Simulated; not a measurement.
# Ba2Ge (model cell, started as cuprite): from the cell to its phonons, part 2 of 3

Wanted: phonon frequencies of Ba2Ge (model cell, started as cuprite) and what follows from them.

DFT PBEsol, scalar-relativistic, plane waves, PAW.

So far: Set-up; Relaxation. The relaxed cell has a = 7.104 Å (conventional setting).

The structure was built from a prototype and need not be the compound's stable phase.

**3. Bringing the structure to rest**

The relaxation is repeated from its end on the same settings, as a check that it has come to rest.

The input, input.yaml:

```yaml
crystal:
  lattice:
    - [7.1039125546, 0.0, 0.0]
    - [0.0, 7.1039125546, 0.0]
    - [0.0, 0.0, 7.1039125546]
  atoms:
    - { symbol: Ge, position: [0.0, 0.0, 0.0] }
    - { symbol: Ge, position: [0.5, 0.5, 0.5] }
    - { symbol: Ba, position: [0.25, 0.25, 0.25] }
    - { symbol: Ba, position: [0.75, 0.75, 0.25] }
    - { symbol: Ba, position: [0.75, 0.25, 0.75] }
    - { symbol: Ba, position: [0.25, 0.75, 0.75] }
kpoints:
  mp_grid: { grid: [6, 6, 6] }
hamiltonian:
  xc: pbesol
scf:
  occupations: { method: gaussian, width: 0.1 }
output:
  forces: true
  stress: true
  eigenvalues: true
  write_density: true
  write_potential: true
  elf: true
  volumetric_format: npy
relax:
  adjacent_minimum: "off"
  f_tol: 0.005
  max_steps: 80
  cell: { stress_tol: 0.05 }
```

Run with:

```
dft run input.yaml --threads 8 --pin off --max-ram 14336MiB --backend cpu --events-out ev --progress --plain --runs-dir out
```

Numbers of over 12 decimals in the logs are rounded to 6 here.

The log of the run:

```text
[...]
Crystal: 6 atoms, lattice volume = 358.503 Å³
Basis set: ecut = 420 eV, 6979 PW (Γ), exchange–correlation on 96×96×96 points (8 copies of the dense FFT grid, shifted against one another)
Bands: 41, of which v1, the nominal top of the filled ones, is band 34 counted from 1 (33 counted from 0)
Symmetry: 48 space group operations
[...]
k-points: 20 of 216
[...]
cell:  # Å, volume = 358.5030 Å³
    - [7.1039125546, 0.0, 0.0]
    - [0.0, 7.1039125546, 0.0]
    - [0.0, 0.0, 7.1039125546]
  atoms:
    - { symbol: Ge, position: [0.0, 0.0, 0.0] }
    - { symbol: Ge, position: [0.5, 0.5, 0.5] }
    - { symbol: Ba, position: [0.25, 0.25, 0.25] }
    - { symbol: Ba, position: [0.75, 0.75, 0.25] }
    - { symbol: Ba, position: [0.75, 0.25, 0.75] }
    - { symbol: Ba, position: [0.25, 0.75, 0.75] }
[key lines of the parts left out:]
SCF converged after 5 iterations
Free energy (F): -31956.691424 eV
Fermi energy:    4.386270 eV
P = ⅓ Tr σ = 0.0019 GPa (0.019 kbar)
```

The job ended after 5.2 s (8 threads of Arm Neoverse V2, shared host; peak memory 1.2 GiB).

Little changed from the start: no atom moved by 0.005 Å and no cell edge by 0.1 %.

Numbers from this step:

```
pressure : 0.001911 GPa
```

In this step the volume went from 59.75 to 59.75 Å³/atom.

**4. Relaxing to small forces for the phonons**

Phonons need a cell at rest on their own settings, so the relaxation is repeated with tight tolerances on forces and stress, using the mesh and the filling of the phonon run that follows.

input.yaml: that of step 3 with these lines changed.

```diff
@@ -17,3 +17,3 @@
 scf:
-  occupations: { method: gaussian, width: 0.1 }
+  occupations: { method: methfessel_paxton, width: 0.2 }
 output:
@@ -28,4 +28,4 @@
   adjacent_minimum: "off"
-  f_tol: 0.005
-  max_steps: 80
-  cell: { stress_tol: 0.05 }
+  f_tol: 0.001
+  max_steps: 60
+  cell: { stress_tol: 0.01 }
```

The log of the run:

```text
[...]
Crystal: 6 atoms, lattice volume = 358.503 Å³
Basis set: ecut = 420 eV, 6979 PW (Γ), exchange–correlation on 96×96×96 points (8 copies of the dense FFT grid, shifted against one another)
Bands: 41, of which v1, the nominal top of the filled ones, is band 34 counted from 1 (33 counted from 0)
Symmetry: 48 space group operations
[...]
k-points: 20 of 216
[...]
cell:  # Å, volume = 358.5030 Å³
    - [7.1039125546, 0.0, 0.0]
    - [0.0, 7.1039125546, 0.0]
    - [0.0, 0.0, 7.1039125546]
  atoms:
    - { symbol: Ge, position: [0.0, 0.0, 0.0] }
    - { symbol: Ge, position: [0.5, 0.5, 0.5] }
    - { symbol: Ba, position: [0.25, 0.25, 0.25] }
    - { symbol: Ba, position: [0.75, 0.75, 0.25] }
    - { symbol: Ba, position: [0.75, 0.25, 0.75] }
    - { symbol: Ba, position: [0.25, 0.75, 0.75] }
[key lines of the parts left out:]
SCF converged after 9 iterations
Free energy (F): -31956.666188 eV
Fermi energy:    4.377378 eV
P = ⅓ Tr σ = 0.0030 GPa (0.030 kbar)
```

Wall time 5.6 s (8 threads); peak memory 1.2 GiB; 42 s of CPU time.

Little changed from the start: no atom moved by 0.005 Å and no cell edge by 0.1 %.

This step gave:

```yaml
pressure: 0.003030 GPa
```

Valence density in the ac plane at fractional y = 0.250, with atoms of Ba within 0.2 Å of it. It is the smooth field of the valence electrons, not physical close to the nuclei.

Ten even steps from '0' (0.0 e/Å³) to '9' (1.3 e/Å³), each cell a mean:
```
00000000000000000000
00000000000001332100
00000000000025897410
00000000000149989720
00000000000169528930
00000000000159759830
00000000000137999510
00000000000013564200
00000000000001111000
00000000000000000000
00000000000000000000
00013321000000000000
00258974100000000000
01499897200000000000
01695289300000000000
01597598300000000000
01379995100000000000
00135642000000000000
00011110000000000000
00000000000000000000
```
Columns run along a (7.1 Å), rows up along c (7.1 Å). Atoms in or near the plane, at fractional coordinates: Ba at (0.25, 0.25), Ba at (0.75, 0.75).

Electrostatic potential energy in the ac plane at fractional y = 0.250, with atoms of Ba within 0.2 Å of it. With pseudopotentials it is smooth inside the atoms' cores, unlike the true potential.

Ten even steps from '0' (-40 eV) to '9' (9 eV), each cell a mean:
```
99999999999988888999
99999999999887667889
99999999999874223689
99999999999852001378
99999999998741000268
99999999999741000268
99999999999863112478
99999999999986445788
99999999999998778889
99999999999999989999
99888889999999999999
98876678899999999999
98742236899999999999
98520013789999999999
87410002689999999999
97410002689999999999
98631124789999999999
99864457889999999999
99987788899999999999
99999899999999999999
```
Columns run along a (7.1 Å; values clipped at the 3rd and 97th percentile), rows up along c (7.1 Å). Atoms in or near the plane, at fractional coordinates: Ba at (0.25, 0.25), Ba at (0.75, 0.75).

ELF in the ac plane at fractional y = 0.250, with atoms of Ba within 0.2 Å of it. It is the smooth field of the valence electrons, not physical close to the nuclei.

Ten even steps from '0' (0.02) to '9' (0.85), each cell a mean:
```
66531000000001221124
46643211100036886312
24554322100279999731
13443322100499648961
01333233200598104982
01222334310499316982
00222345431279989961
00122345652137999730
00001134665212454200
00000012466521000000
00012211246653100000
00368863124664321110
02799997312455432210
04996489611344332210
05981049820133323320
04993169820122233431
12799899610022234543
21379997300012234565
52124542000000113466
65210000000000001246
```
Columns run along a (7.1 Å), rows up along c (7.1 Å). Atoms in or near the plane, at fractional coordinates: Ba at (0.25, 0.25), Ba at (0.75, 0.75).

The forces vanish by symmetry and the pressure is 0.003 GPa, within the tolerances set. The cell now holds 59.75 Å³/atom.

**5. Linear response at the zone centre**

The zone centre comes first: it holds the modes that light can see, as far as symmetry allows. No field response is asked, since the mesh shows no gap.

input.yaml: that of step 4 with these lines changed.

```diff
@@ -19,13 +19,4 @@
 output:
-  forces: true
-  stress: true
   eigenvalues: true
-  write_density: true
-  write_potential: true
-  elf: true
-  volumetric_format: npy
-relax:
-  adjacent_minimum: "off"
-  f_tol: 0.001
-  max_steps: 60
-  cell: { stress_tol: 0.01 }
+phonons:
+  method: dfpt
```

The log of the run:

```text
[...]
Crystal: 6 atoms, lattice volume = 358.503 Å³
Basis set: ecut = 420 eV, 6979 PW (Γ), exchange–correlation on 96×96×96 points (8 copies of the dense FFT grid, shifted against one another)
Bands: 41, of which v1, the nominal top of the filled ones, is band 34 counted from 1 (33 counted from 0)
Symmetry: 48 space group operations
k-points: 68 of 216 (irreducible under 2 space group operations, time reversal used)
[...]
SCF iter   1: F=—  HF=-31956.668739 eV  |F-HF|=—  |Δ(HF+E_count)|=         —  Δρ=1.81e-3  dr2=1.68e-2  ethr=1.77e-3  ⟨swp⟩=9.7  Hψ=13300  notcnv=0
[...]
SCF iter  11: F=-31956.666188 eV  HF=-31956.666188 eV  |F-HF|=7.28e-12  |Δ(HF+E_count)|=  2.91e-11  S|Δr|=    0.00e0  Δρ=3.30e-8  dr2=4.87e-12  ethr=1.00e-12  ⟨swp⟩=7.3  Hψ=16821  notcnv=0
SCF 1 converged in 11 iterations: F = -31956.666188 eV  dr2 = 4.87e-12
[...]
DFPT response loops at Γ: preconditioner auto → Kerker (q_TF=auto, 2.068 Å⁻¹) (partly filled bands, converged f_vac=0.000); β = 1.00, the filter's whole step (`scf.mixing.beta` (0.50) is not read by the response loops under this deck's `scf.mixing.preconditioner`; to damp them name `kerker` or `kerker_dos`, under which they read `scf.mixing.beta`, and type it under 1.00, their step now; both keys bind the ground state too); Broyden in place of MSR1
SCF converged after 11 iterations
[...]
Free energy (F): -31956.666188 eV
[...]
Internal energy: -31956.674132 eV  (E = F + TS)
E sigma→0 (E₀):  -31956.668174 eV
Entropy (-TS):   0.007944 eV (1.324 meV/atom)
Fermi energy:    4.377378 eV
[...]
--- Band table (eV; the first three rows and the last of 68) ---
  k-point 0: bands = [... 30 lower, 2.8569, 3.0863, 4.8313, 4.8313, 5.0596, 5.0596, 5.0596, 5.3003, ... 3 higher]
  k-point 1: bands = [... 30 lower, 2.9501, 3.1472, 4.6410, 4.6946, 4.6946, 4.8800, 5.1964, 5.3018, ... 3 higher]
  k-point 2: bands = [... 30 lower, 3.2148, 3.2804, 4.1833, 4.1833, 4.4662, 4.8480, 5.0218, 5.5062, ... 3 higher]
  k-point 67: bands = [... 30 lower, 2.9650, 4.1974, 4.1974, 4.1974, 4.6166, 4.6166, 4.6166, 5.9874, ... 3 higher]
--- Phonons (Γ-DFPT): 2 representative perturbations + reference, on 68 of 216 k-points (Σ response iterations 7) ---
  k mesh reduced under 2 symmetry operations, with k and −k counted as one. Each operation leaves every solved perturbation unchanged. A smaller set is not used because it would not reduce the number of displacements times k-points to solve
  ASR residual: 5.296e-5 → 0.000e0 eV/Å²; symmetrization residual: 3.994e-5 eV/Å²
  ASR residual per site (eV/Å²): 5.30e-5 5.30e-5 2.71e-5 2.71e-5 2.71e-5 2.71e-5
  Γ frequencies (cm⁻¹): -62.05 -62.05 -62.05 0.00 0.00 0.00 26.21 26.21 26.21 41.55 41.55 107.62 111.33 111.33 111.33 153.32 153.32 153.32
  non-analytic LO–TO correction: not included (Born effective charges unavailable; polar crystals: no LO–TO splitting at Γ)
```

It took 44 s on 8 threads; peak memory 4.2 GiB; 5.5 min of CPU time.

Reading the cycles: dr2 is the Hartree energy of the density residual (eV), the measure of convergence; HF is the Harris–Foulkes estimate of the energy, which meets the free energy F at convergence.

Numbers from this step:

| Item | Value |
| --- | --- |
| sum-rule residual before enforcement | 5.30e-5 eV/Å² |
| point group | m-3m |
| highest optical mode at the zone centre (no LO-TO term) | 153.3 cm⁻¹ |
| lowest optical zone-centre mode | -62.05 cm⁻¹ |

Patterns of degenerate modes are one choice out of their space. Modes at Γ, with each element's share of the kinetic energy (negative means imaginary):

| mode | frequency (cm⁻¹) | symmetry | Ge % | Ba % |
| --- | --- | --- | --- | --- |
| 1 | -62.0 | T1u | 32 | 68 |
| 2 | -62.0 | T1u | 32 | 68 |
| 3 | -62.0 | T1u | 32 | 68 |
| 4 | 0.0 | acoustic | 21 | 79 |
| 5 | 0.0 | acoustic | 21 | 79 |
| 6 | 0.0 | acoustic | 21 | 79 |
| 7 | 26.2 | T2u | 0 | 100 |
| 8 | 26.2 | T2u | 0 | 100 |
| 9 | 26.2 | T2u | 0 | 100 |
| 10 | 41.5 | Eu | 0 | 100 |
| 11 | 41.5 | Eu | 0 | 100 |
| 12 | 107.6 | A2u | 0 | 100 |
| 13 | 111.3 | T2g | 100 | 0 |
| 14 | 111.3 | T2g | 100 | 0 |
| 15 | 111.3 | T2g | 100 | 0 |
| 16 | 153.3 | T1u | 48 | 52 |
| 17 | 153.3 | T1u | 48 | 52 |
| 18 | 153.3 | T1u | 48 | 52 |

Displacements in mode 2 (-62.0 cm⁻¹), the largest set to 1:
```
Ge1  0.00  1.00 -0.19
Ge2  0.00  1.00 -0.19
Ba3  0.40 -0.36  0.55
Ba4  0.60 -0.17 -0.45
Ba5 -0.60 -0.17 -0.45
Ba6 -0.40 -0.36  0.55
```

Displacements in mode 12 (107.6 cm⁻¹), the largest set to 1:
```
Ge1  0.00  0.00  0.00
Ge2  0.00  0.00  0.00
Ba3  1.00  1.00  1.00
Ba4 -1.00 -1.00  1.00
Ba5 -1.00  1.00 -1.00
Ba6  1.00 -1.00 -1.00
```

Before it was imposed, the acoustic sum rule was missed by 5.3e-5 eV/Å². Small misses are needed for a sound result but don't prove that mesh and cutoff are converged. The lowest optical mode is imaginary, 62.0i cm⁻¹, so the energy falls along it.

[end of part 2 of 3]

[Logs are printed without paths, hosts, clocks, repeated set-up lines and the standing remarks that a program may print on its own settings, such as how far it seeks lower states.]

[Hosts, paths, dates, database ids (printed as entryN), source tags and the programs' standing remarks are cut or masked in the printed files.]
